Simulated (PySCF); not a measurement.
Gas-phase reaction: 2 SiH2ClNH2 + Cl2 → N2H2 + 2 SiCl2 + 3 H2

Method: PySCF energies plus ideal-gas RRHO corrections (1 bar). † marks an energy on the PBE0/def2-TZVP geometry and frequencies. All species are closed-shell singlets. SiH2ClNH2: computed as isolated molecules; such fragments, hydroxides, amides, oligomers or adducts are transient or little studied in the gas.

HF/def2-TZVP† gives ΔH°(298 K) = 380 kJ.

**Question.** What do M06-2X/def2-TZVP†, PBE0/def2-QZVP†, ωB97M-V/def2-TZVP† give?

**Answer.** M06-2X/def2-TZVP†: 345 kJ; PBE0/def2-QZVP†: 378 kJ; ωB97M-V/def2-TZVP†: 337 kJ. For scale, ΔH°(298 K) is 380 kJ at this level, 337 kJ at ωB97M-V/def2-TZVP†, and runs from 260 to 546 kJ over the 20 levels computed.
